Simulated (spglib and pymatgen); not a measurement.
Space group Fddd, origin choice 1 (No. 70); a = 5.7260 Å, b = 10.0308 Å, c = 25.9536 Å, α = 90.00°, β = 90.00°, γ = 90.00°

```tsv
atom	site	symmetry	x	y	z
K	16g	..2	0.0000	0.0000	0.4214
Ni	16g	..2	0.0000	0.0000	0.2494
Ni	8a	222	0.0000	0.0000	0.0000
S	32h	1	0.2539	0.0838	0.1944
```

What layers does a cut along (110) meet, and what is the surface unit cell?

Surface mesh 5.775 Å × 25.954 Å, angle 90.0°, area 149.88 Å². The stacking repeats (up to a lateral shift) every 2.486 Å. Layers (atoms within 0.1 Å grouped), per mesh:

```json
[
 {"layer": "1", "height (Å)": "0.00", "atoms": "K4 Ni6", "gap to next (Å)": "0.83"},
 {"layer": "2", "height (Å)": "0.83", "atoms": "S4", "gap to next (Å)": "0.83"},
 {"layer": "3", "height (Å)": "1.66", "atoms": "S4", "gap to next (Å)": "0.83"}
]
```

Structure: Materials Project mp-17228, relaxed with DFT. (spglib and pymatgen; tolerance 0.01 Å.)
